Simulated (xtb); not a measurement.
Job for xtb: GFN1-xTB on NaH, 2S+1 = 1, a spin state set in the input, which need not be the lowest, a point of a bond scan (R = 1.803 Å).

```
$ xtb mol.xyz --gfn 1 --sp --chrg 0 --uhf 0
2

H      0.00000000     0.00000000     0.00000000
Na     0.00000000     0.00000000     1.80284400
```

The log:

```
[...]
           -------------------------------------------------
          |                Calculation Setup                |
           -------------------------------------------------



           -------------------------------------------------
          |                 G F N 1 - x T B                 |
           -------------------------------------------------

        Reference                      10.1021/acs.jctc.7b00118
      * Hamiltonian:
        H0-scaling (s, p, d)           1.850000    2.250000    2.000000
        zeta-weighting                 0.000000
      * Dispersion:
        s8                             2.400000
        a1                             0.630000
        a2                             5.000000
        s9                             0.000000
      * Repulsion:
        kExp                           1.500000
        rExp                           1.000000
      * Coulomb:
        alpha                          2.000000
        third order                    atomic
        anisotropic                    false
      * Halogen bond correction:
        rad-scale                      1.300000
        damping                        0.440000


          ...................................................
          :                      SETUP                      :
          :.................................................:
          :  # basis functions                   6          :
          :  # atomic orbitals                   6          :
          :  # shells                            4          :
          :  # electrons                         2          :
          :  # halogen bonds                     0          :
          :  max. iterations                   250          :
          :  Hamiltonian                  GFN1-xTB          :
          :  restarted?                      false          :
          :  GBSA solvation                  false          :
          :  PC potential                    false          :
          :  electronic temp.          300.0000000     K    :
          :  accuracy                    1.0000000          :
          :  -> integral cutoff          0.2500000E+02      :
          :  -> integral neglect         0.1000000E-07      :
          :  -> SCF convergence          0.1000000E-05 Eh   :
          :  -> wf. convergence          0.2000000E-04 e    :
          :  Broyden damping             0.4000000          :
          :  net charge                          0          :
          :  unpaired electrons                  0          :
          ...................................................

 iter      E             dE          RMSdq      gap      omega  full diag
   1     -0.8165214 -0.816521E+00  0.248E+00    5.19       0.0  T
   2     -0.8165361 -0.147639E-04  0.146E+00    5.16       1.0  T
   3     -0.8165376 -0.141926E-05  0.254E-02    5.14       2.8  T
   4     -0.8165381 -0.546780E-06  0.395E-04    5.15     178.8  T
   5     -0.8165381  0.135891E-12  0.635E-05    5.15    1113.6  T
   6     -0.8165381 -0.261680E-12  0.112E-07    5.15  100000.0  T

   *** convergence criteria satisfied after 6 iterations ***

         #    Occupation            Energy/Eh            Energy/eV
      -------------------------------------------------------------
         1        2.0000           -0.3521905              -9.5836 (HOMO)
         2                         -0.1628974              -4.4327 (LUMO)
         3                         -0.1182059              -3.2165
         4                         -0.1182059              -3.2165
         5                          0.0035587               0.0968
         6                          0.2239291               6.0934
      -------------------------------------------------------------
                  HL-Gap            0.1892931 Eh            5.1509 eV
             Fermi-level           -0.2575440 Eh           -7.0081 eV

 SCC (total)                   0 d,  0 h,  0 min,  0.005 sec
 SCC setup                      ...        0 min,  0.000 sec (  1.103%)
 Dispersion                     ...        0 min,  0.000 sec (  1.108%)
 classical contributions        ...        0 min,  0.000 sec (  0.202%)
 integral evaluation            ...        0 min,  0.000 sec (  2.324%)
 iterations                     ...        0 min,  0.005 sec ( 91.334%)
 molecular gradient             ...        0 min,  0.000 sec (  1.954%)
 printout                       ...        0 min,  0.000 sec (  1.832%)

         :::::::::::::::::::::::::::::::::::::::::::::::::::::
         ::                     SUMMARY                     ::
         :::::::::::::::::::::::::::::::::::::::::::::::::::::
         :: total energy              -0.815270274684 Eh    ::
         :: gradient norm              0.006437004656 Eh/a0 ::
         :: HOMO-LUMO gap              5.150928188526 eV    ::
         ::.................................................::
         :: SCC energy                -0.816538107644 Eh    ::
         :: -> electrostatic           0.022742856401 Eh    ::
         :: repulsion energy           0.001358272912 Eh    ::
         :: dispersion energy         -0.000090439951 Eh    ::
         :: halogen bond corr.         0.000000000000 Eh    ::
         :: add. restraining           0.000000000000 Eh    ::
         :: total charge               0.000000000000 e     ::
         :::::::::::::::::::::::::::::::::::::::::::::::::::::

           -------------------------------------------------
          |                Property Printout                |
           -------------------------------------------------

    * Orbital Energies and Occupations

         #    Occupation            Energy/Eh            Energy/eV
      -------------------------------------------------------------
         1        2.0000           -0.3521905              -9.5836 (HOMO)
         2                         -0.1628974              -4.4327 (LUMO)
         3                         -0.1182059              -3.2165
         4                         -0.1182059              -3.2165
         5                          0.0035587               0.0968
         6                          0.2239291               6.0934
      -------------------------------------------------------------
                  HL-Gap            0.1892931 Eh            5.1509 eV
             Fermi-level           -0.2575440 Eh           -7.0081 eV

  Mulliken/CM5 charges         n(s)   n(p)   n(d)
     1H    -0.39445 -0.41155   1.394  0.000  0.000
     2Na    0.39445  0.41155   0.368  0.238  0.000

Wiberg/Mayer (AO) data.
largest (>0.10) Wiberg bond orders for each atom

 ---------------------------------------------------------------------------
     #   Z sym  total        # sym  WBO       # sym  WBO       # sym  WBO
 ---------------------------------------------------------------------------
     1   1 H    0.844 --     2 Na   0.844
     2  11 Na   0.844 --     1 H    0.844
 ---------------------------------------------------------------------------

Topologies differ in total number of bonds
Writing topology from bond orders to xtbtopo.mol

 dipole moment from electron density (au)
     X       Y       Z
  -0.0000   0.0000   3.0217  total (Debye):    7.681


           -------------------------------------------------
          | TOTAL ENERGY               -0.815270274684 Eh   |
          | GRADIENT NORM               0.006437004656 Eh/α |
          | HOMO-LUMO GAP               5.150928188526 eV   |
           -------------------------------------------------

------------------------------------------------------------------------
------------------------------------------------------------------------
 total:
Note: The following floating-point exceptions are signalling: IEEE_DENORMAL
normal termination of xtb
 SCF:
```

The run finished.

Cost: very roughly 0.020 core-seconds.
